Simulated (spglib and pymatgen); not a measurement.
Sm(BOs)2 in Fddd

Space group Fddd, origin choice 1 (No. 70); a = 6.642 Å, b = 9.038 Å, c = 9.934 Å, α = β = γ = 90.00°

```csv
atom,site,symmetry,x,y,z
Sm,8a,222,0.0000,0.0000,0.0000
B,16f,.2.,0.0000,0.3127,0.0000
Os,16g,..2,0.0000,0.0000,0.3624
```

Describe the stacking of atomic layers parallel to (010) and the surface mesh of an ideal cut.

Surface mesh 5.975 Å × 5.975 Å, angle 112.5°, area 32.99 Å². The stacking repeats (up to a lateral shift) every 4.519 Å. Layers (atoms within 0.1 Å grouped), per mesh:

| layer | height (Å) | atoms | gap to next (Å) |
|---|---|---|---|
| 1 | 0.00 | B | 0.57 |
| 2 | 0.57 | Os2 Sm | 0.57 |
| 3 | 1.13 | B | 1.13 |
| 4 | 2.26 | B | 0.57 |
| 5 | 2.83 | Os2 Sm | 0.57 |
| 6 | 3.39 | B | 1.13 |

Structure: Materials Project mp-978678, relaxed with DFT. By spglib and pymatgen, symprec 0.01 Å.
